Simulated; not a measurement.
Os (hcp), cut as (0001) film, 1 layers, bare. Cell contents Os; atoms relaxed. k-points: Γ-centred 19×19×1 mesh; occupations: Fermi-Dirac, 0.050 eV; spin-polarised, moments started parallel. Scalar-relativistic, no spin-orbit coupling.

 The relaxation kept the symmetry of its start, so a lower minimum of less symmetry isn't excluded. The in-plane lattice is held at the bulk value. The smallest surface cell admits no reconstruction.

Q: Give the electronic structure (gap or metallic character, levels against vacuum) and energy at the level PBE run with an electronic-structure code.

A: 
* **electronic character**: metallic (bands cross the Fermi level)
* **work function**: 5.81 eV
* **excess energy per atom over the reference cells Os2**: 2.877 eV/atom
* **excess energy per area of one face**: 3.51 J/m²
* **net moment**: 0.88 μB
* **change of bonding against the cut**: none
* **number of neighbours within 3.305 Å**: 6 for 1 atom
* **mean Os-Os distance (least to greatest)**: 2.754 Å (2.754 to 2.754)
